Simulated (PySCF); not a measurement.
Computed IR spectrum (relative IR intensity) of a molecule FH5O2Si2. The structure is a stationary point at B3LYP-D3(BJ)/def2-SVP. Other conformers were not sampled. Level of theory: B3LYP-D3(BJ)/def2-SVP in PySCF. Frequencies are harmonic and unscaled.

Lines under 2 % of the strongest are left out, and lines within 2 cm⁻¹ are merged.

ν (cm⁻¹): 179 (m), 315 (m), 323 (w), 391 (w), 602 (w), 731 (m), 744 (w), 773 (m), 834 (w), 880 (vs), 898 (m), 957 (m), 977 (s), 1004 (vs), 1111 (vs), 2232 (s), 2251 (m), 2351 (m), 3877 (m) (against the strongest line: vs over 80 %, s over 45 %, m over 15 %, w over 4 %, vw less)

Q: Identify the compound among the candidates.
(A) O[SiH2]O[SiH2]F
(B) O[SiH](O)[SiH2]F
(C) O[SiH2][Si@@H](O)F
(D) O[Si@@H](F)O[SiH3]

A: D, O[Si@@H](F)O[SiH3]
